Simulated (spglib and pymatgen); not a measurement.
Simulated powder pattern, Co Kα, λ = 1.79026 Å (kinematic, ideal powder, no thermal factors, no anomalous dispersion; the 14 strongest lines at most, above 1 %, up to 2θ = 90°):

```tsv
2θ (°)	I/Imax (%)
11.07	53
11.56	49
11.87	100
12.75	86
32.80	44
33.64	54
35.03	47
36.46	85
38.90	33
41.26	63
46.61	49
51.95	28
57.02	32
57.18	32
```

Question: To which candidate does the pattern belong?
A. Rb3Nb2Br9, P6₃/mmc (No. 194), a = b = 7.7088 Å, c = 18.0159 Å, α = β = 90.00°, γ = 120.00°
B. RbCdBr3, Pnma (No. 62), a = 9.5509 Å, b = 4.2474 Å, c = 15.7928 Å, α = β = γ = 90.00°
C. Rb4CdBr6, R-3c, hexagonal axes (No. 167), a = b = 13.1130 Å, c = 16.3445 Å, α = β = 90.00°, γ = 120.00°
D. Rb2(NbBr3)3, C2/m (No. 12), a = 11.0397 Å, b = 17.7734 Å, c = 10.3387 Å, α = γ = 90.00°, β = 116.14°

Answer: D, Rb2(NbBr3)3, C2/m (No. 12), a = 11.0397 Å, b = 17.7734 Å, c = 10.3387 Å, α = γ = 90.00°, β = 116.14°

Other candidates: Rb3Nb2Br9, DFT-relaxed, Materials Project mp-29413; RbCdBr3, DFT-relaxed, Materials Project mp-27400; Rb4CdBr6, DFT-relaxed, Materials Project mp-28315.

Coordinates from mp-1209652 of the Materials Project (computed, not measured). Analysis: spglib and pymatgen, 0.01 Å.
